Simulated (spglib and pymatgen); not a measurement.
**DyPdPb in P-62m**

Space group P-62m (No. 189); a = 7.7421 Å, b = 7.7421 Å, c = 3.9131 Å, α = 90.00°, β = 90.00°, γ = 120.00°

| atom | site | symmetry | x | y | z |
|---|---|---|---|---|---|
| Dy | 3g | m2m | 0.4008 | 0.4008 | 0.5000 |
| Pd | 2c | -6.. | 0.3333 | 0.6667 | 0.0000 |
| Pd | 1b | -62m | 0.0000 | 0.0000 | 0.5000 |
| Pb | 3f | m2m | 0.0000 | 0.2661 | 0.0000 |

### Question
Decompose the zone-centre vibrations into irreducible representations and say which are IR or Raman active.

### Answer
Point group -6m2, 9 atoms in the primitive cell, 27 modes. Γ = 2A1' + 2A2' + 7E' + A1'' + 4A2'' + 2E''. Acoustic: E' + A2''. IR active: 6E' + 3A2''. Raman active: 2A1' + 6E' + 2E''. Silent: 2A2' + A1''. (Labels as in phonopy's character tables, standard setting.)

Coordinates from mp-1080454 of the Materials Project (computed, not measured). (spglib and pymatgen; tolerance 0.01 Å.)
